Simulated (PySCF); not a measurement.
Gas-phase reaction: HCOOH + CH4 → O2 + 2 CH3

Computed with PySCF (xtb for GFN2) and rigid-rotor harmonic-oscillator thermochemistry at 1 bar. Table values come from the NASA 1993 polynomials. † marks an energy on the PBE0/def2-TZVP geometry and frequencies; other levels use their own. 6-31G* has spherical d functions here. Open shells (unrestricted): O2 (multiplicity 3), CH3 (multiplicity 2); the rest are closed-shell singlets. GFN2 has no spin-polarisation term.

Levels: a) PBE/def2-SVP; b) LDA/def2-TZVP†; c) HF/6-31G*; d) PBE0/def2-TZVP; e) GFN2-xTB.

**Question.** Order the levels by the distance of their ΔH°(298 K) from the table for this reaction, closest first.

**Answer.** a (-20 kJ), d (-41 kJ), b (+84 kJ), c (-200 kJ), e (+348 kJ)

The table gives 747 kJ. The order holds for this reaction alone, and for the 1993 entries, some of which have been revised since.
